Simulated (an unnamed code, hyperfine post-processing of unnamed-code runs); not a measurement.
# Eu2PI: working out a paramagnetic 31P shift

A spin-polarised calculation (DFT, PBEsol+U, plane-wave PAW, default files (PAW set soft_2), collinear spin, scalar-relativistic; the unnamed code) with all Eu moments parallel (S = 3.5 each) puts a spin density ρ↑ − ρ↓ of -0.8575 e/Å³, counted along the moments, at one P nucleus (bonded to 6 Eu at 2.98 Å). Take g = 2, spin-only moments and Θ = 0 K (a pure Curie law); γ/2π of 31P is 17.2515 MHz/T.

**Task.** Find the contact field, the hyperfine constant and the contact shift at 320 K and 270 K, supposing that the crystal is a paramagnet with these local moments at both.

1. A spin density ρ_s carries a moment density μB ρ_s, and the contact field is B_c = (2μ₀/3) μB ρ_s. For 1 e/Å³ that is 7.769 T, so B_c = -6.662 T.

2. With H = A S·I summed over the ions, A = γB_c/(2πS) = 17.2515 × −6.662 / 3.5 = -32.8 MHz.

3. In a field B0 the paramagnet reaches only a fraction of saturation, M/M_sat = g μB (S + 1) B0 / [3 k_B (T − Θ)]. At 320 K this is 6.2973e-03 per tesla, or 1.48 % at 2.35 T.

4. The shift is that fraction of B_c over B0, so B0 drops out: δ = -6.662 × 6.2973e-03 × 10⁶ = -42000 ppm at 320 K.

5. At 270 K it scales by (320 − Θ)/(270 − Θ) = 1.185, to -49700 ppm.

6. The sign says that the spin at the nucleus is opposite to the Eu moments, as where spin polarisation outweighs delocalisation. Over this level and the 2 others of the session's ladder with the same moment and an open gap (any hybrids aside), the field runs from -6.66 to -6.51 T. Orbital and pseudocontact parts are not included.

Wall times in the study that this comes from, which may hold more runs than are used here (unnamed code, Eu2PI, 4 atoms, cutoff 420 eV), all on 4 threads of Arm Neoverse V2, shared host:

| run | level | k-mesh | runs | wall time |
| --- | --- | --- | --- | --- |
| relaxation of atoms and fields at the nuclei | PBEsol+U, spin-polarised | 5×5×5 | 1 | 16 s |
| SCF and fields at the nuclei | PBEsol+U, spin-polarised | 6×6×6 | 3 | 11 to 14 s each |
| SCF and fields at the nuclei | LDA+U, spin-polarised | 6×6×6 | 1 | 11 s |
| SCF and fields at the nuclei (altered settings) | PBEsol+U, spin-polarised | 6×6×6 | 1 | 23 s |

[Hosts, paths, dates, database ids (printed as entryN), source tags and the programs' standing remarks are cut or masked in the printed files.]
